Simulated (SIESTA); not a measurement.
SIESTA 5.4.2, DFT, PBE, numerical atomic orbitals DZP, PseudoDojo PBE standard norm-conserving (rewritten from UPF to PSML): TiO2, long cell, atoms displaced (from the phase in space group 62, mp-754672) (O16Ti8), 24 atoms. Basis and mesh were picked for this test and aren't claimed converged.

| Item | Value |
|---|---|
| cell | 5.72, 3.71, 17.42 Å; 90, 90, 90° |
| distance to the nearest atom | 1.68 to 1.93 Å |
| task | scf |
| k mesh | 4×6×1 |
| PAO.BasisSize | DZP |
| PAO.EnergyShift | 0.01 Ry |
| MeshCutoff | 300 Ry |
| ElectronicTemperature | 300 K |
| MaxSCFIterations | 200 |
| SCF.DM.Tolerance | 0.0001 |
| Diag.ParallelOverK | true |
| SolutionMethod | diagon (default) |
| Diag.Algorithm | Divide-and-Conquer (default) |
| SCF.H.Tolerance | 0.001 eV (default) |
| k-points | 15 |
| basis orbitals | 360 |
| electrons | 192 |
| real-space mesh | 60×40×192 |

Settings of this run: SCF.Mixer.Method = Pulay, SCF.Mixer.Weight = 0.02, SCF.Mixer.History = 6, SCF.Mix = Hamiltonian, SCF.Mix.First = true, SCF.Mixer.Variant = stable; 2 ranks.

| iteration | FreeEng (eV) | dDmax | dHmax (eV) |
|---|---|---|---|
| 1 | -20064.395272 | 1.832146 | 15.235335 |
| 2 | -20073.078050 | 0.012583 | 14.472399 |
| 3 | -20131.382712 | 0.198860 | 6.762879 |
| 4 | -20144.281192 | 0.096238 | 2.054248 |
| 5 | -20141.136596 | 0.038680 | 3.992423 |
| 6 | -20143.856467 | 0.043187 | 2.451441 |
| 7 | -20143.667537 | 0.002400 | 2.621042 |
| 8 | -20144.998448 | 0.044761 | 0.208902 |
| 9 | -20145.001788 | 0.001993 | 0.204264 |
| 10 | -20145.009814 | 0.002597 | 0.097637 |
| 11 | -20145.007999 | 0.004545 | 0.113074 |
| 12 | -20145.014888 | 0.004900 | 0.066274 |
| 13 | -20145.015144 | 0.000970 | 0.047997 |
| 14 | -20145.015733 | 0.001512 | 0.042634 |
| 15 | -20145.015820 | 0.000311 | 0.041803 |
| 16 | -20145.016017 | 0.001482 | 0.025591 |
| 17 | -20145.016032 | 0.000187 | 0.022609 |
| 18 | -20145.016060 | 0.000816 | 0.009256 |
| 19 | -20145.016065 | 0.000025 | 0.008038 |
| 20 | -20145.016079 | 0.000159 | 0.004560 |
| 21 | -20145.016081 | 0.000056 | 0.002093 |
| 22 | -20145.016081 | 0.000006 | 0.002045 |
| 23 | -20145.016082 | 0.000029 | 0.001458 |
| 24 | -20145.016082 | 0.000061 | 0.001253 |
| 25 | -20145.016083 | 0.000033 | 0.001181 |
| 26 | -20145.016083 | 0.000024 | 0.001244 |
| 27 | -20145.016083 | 0.000008 | 0.001182 |
| 28 | -20145.016083 | 0.000029 | 0.000206 |

It converged after 28 SCF iterations.

Task: Which change of one setting makes this cycle converge in far fewer steps?

Result: This is not unique; one that fits is SCF.Mixer.Weight = 0.25 (12 SCF iterations) or SCF.Mixer.Weight = 0.35 (13 SCF iterations), all else kept. The other changes of this size gave: SCF.Mixer.Weight = 0.05 (19); SCF.Mixer.Weight = 0.5 (21); SCF.Mixer.Weight = 0.01 (55). The first change moves the result by: energy equal as printed, forces (largest component) 0.079 meV/Å, pressure under 0.001 GPa. Counts are of single runs.
